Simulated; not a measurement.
Planning a run of the program on P (honeycomb bilayer). The input:

```yaml
crystal:
  lattice:
    - [3.2570351204, 0.0, 0.0]
    - [-1.6285175602, 2.8206751553, 0.0]
    - [0.0, 0.0, 34.9]
  atoms:
    - { symbol: P, position: [0.3333333333, 0.6666666667, 0.4520772583] }
    - { symbol: P, position: [0.6666666667, 0.3333333333, 0.4164669855] }
    - { symbol: P, position: [0.6666666667, 0.3333333333, 0.5835330145] }
    - { symbol: P, position: [0.0, 0.0, 0.5479227417] }
  periodic: [true, true, false]
kpoints:
  mp_grid: { grid: [12, 12, 1] }
hamiltonian:
  xc: pbe
  pseudopotentials: { kind: paw, paw: { folder: soft_1 } }
scf:
  occupations: { method: fixed }
gw:
  n_empty_bands: 184
  ecut_chi: 100
  qp_bands: [v1, c1]
  qp_kpoints: []
  bse:
    transition_bands: [v6, c5]
    qp_source: scissors
    spin: both
    broadening: 0.05
    e_max: 6
    de: 0.05
    n_excitons: 12
    scissors: 0.947
```

```sh
dft run input.yaml --threads 3 --pin off --max-ram 92160MiB --backend cuda --events-out ev --progress --plain --runs-dir out --devices 1 --max-vram 13GiB
```

Q: How long will it take on 1 × NVIDIA H100 80GB HBM3 (shared by 6 runs) with 3 threads of AMD EPYC 7R13 (Zen 3), shared host, and how much memory?

It took 38 s; on shared hardware allow 19 s to 77 s. Peak host memory was 2.8 GiB. The sizes that set the cost: 6381 plane waves a state, 19 irreducible k points, 194 bands summed, 759 plane waves in the screening, 4326 rows in the electron-hole matrix and 11 SCF cycles.

The kernel grows as the square of the matrix size, and full diagonalisation as its cube.

[Paths, hosts, dates, memory and timing lines, banners, echoed tables and standing remarks are left out of the program output.]

[Logs are printed without paths, hosts, clocks, repeated set-up lines and the standing remarks that a program may print on its own settings, such as how far it seeks lower states.]

[Runs of the session that timed out or met a known fault of the program may be left out.]

[Cells called generated may have been cut or substituted from an entry of the Crystallography Open Database or the Materials Project.]

[Hosts, paths, dates, database ids (printed as entryN), source tags and the programs' standing remarks are cut or masked in the printed files.]
